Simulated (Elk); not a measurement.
Worked example: self-consistent single point of CoSi2 (Fm-3m, 3 atoms in the cell) in Elk.

Method of the run: Elk 10.2.4 with PBE, all-electron FP-LAPW, Elk's shipped species files, default APW+lo basis.

The change in words: lattice scaled by 0.98. Reference geometry:
```
CoSi2
1.0
    0.00000     2.70264     2.70264
    2.70264     0.00000     2.70264
    2.70264     2.70264     0.00000
Co Si
1 2
Direct
  0.00000   0.00000   0.00000
  0.75000   0.75000   0.75000
  0.25000   0.25000   0.25000
```

Reference input (self-consistent single point, DFT, PBE, all-electron FP-LAPW, Elk's shipped species files, default APW+lo basis): xctype = 20; rgkmax = 7; stype = 3; swidth = 0.00499791 Ha; ngridk = 9 9 9; rmtscf = 0.9. This run's input differs from it in these lines:

```diff
@@ -19,5 +19,5 @@
 avec
-    0.0000000000    5.1072531929    5.1072531929
-    5.1072531929    0.0000000000    5.1072531929
-    5.1072531929    5.1072531929    0.0000000000
+    0.0000000000    5.0051078267    5.0051078267
+    5.0051078267    0.0000000000    5.0051078267
+    5.0051078267    5.0051078267    0.0000000000
```

Output, abridged:

```
│ Self-consistent loop started │
│ Loop number : 1 │
 total energy                :     -1989.37867615
│ Loop number : 2 │
 total energy                :     -1988.43367169
RMS change in Kohn-Sham potential (target) :   0.6660820272     (  0.1000000000E-05)
Absolute change in total energy (target)   :   0.9450044546     (  0.1000000000E-03)
│ Loop number : 3 │
 total energy                :     -1989.20227642
RMS change in Kohn-Sham potential (target) :   0.6711869932     (  0.1000000000E-05)
Absolute change in total energy (target)   :   0.5323536146     (  0.1000000000E-03)
│ Loop number : 4 │
   [... lines left out ...]
Absolute change in total energy (target)   :   0.2557919547E-02 (  0.1000000000E-03)
│ Loop number : 15 │
 total energy                :     -1973.73022959
RMS change in Kohn-Sham potential (target) :   0.2788536138E-05 (  0.1000000000E-05)
Absolute change in total energy (target)   :   0.5401901101E-03 (  0.1000000000E-03)
│ Loop number : 16 │
 total energy                :     -1973.73013807
RMS change in Kohn-Sham potential (target) :   0.4848892113E-06 (  0.1000000000E-05)
Absolute change in total energy (target)   :   0.4352740893E-04 (  0.1000000000E-03)
Convergence targets achieved

│ Loop number : 17 │

Energies :
 Fermi                       :     0.368732872671
 total energy                :     -1973.73011895

Density of states at Fermi energy :    28.90402791
 (states/Hartree/unit cell)

Estimated indirect band gap :   0.6624614877E-02
 from k-point     14 to k-point     27
Estimated direct band gap   :   0.8932709469E-02
 at k-point     14

Charges :
 core                        :    32.00000000
 valence                     :    23.00000000
 interstitial                :    5.418306641
 muffin-tins (core leakage)
  species :    1 (Co)
   atom    1                 :    26.13537469     (  0.1725492497E-02)
  species :    2 (Si)
   atom    1                 :    11.72315933     (  0.4070600781E-02)
   atom    2                 :    11.72315933     (  0.4070600781E-02)
 total in muffin-tins        :    49.58169336
 total calculated charge     :    54.98673252
 total charge                :    55.00000000
 error                       :   0.1326748166E-01

│ Self-consistent loop stopped │
```

The run converged in 17 iterations. The count includes the last loop, which Elk runs after its targets are met. Against the reference run the free energy goes up by 16.7 meV/atom.

The starting cell comes from a database of computed structures (which also holds hypothetical and non-ambient phases and stackings), without a prior relaxation at this level. Its lattice was rescaled by a random factor within 2.5 % of one. For this run, on top of that: lattice scaled by 0.98. Spin polarisation is off. Values depend on the basis (sphere radii, cutoffs, local orbitals), which need not be converged. The log's line on a gap gives a spacing of levels on this mesh, which the program prints for metals too.
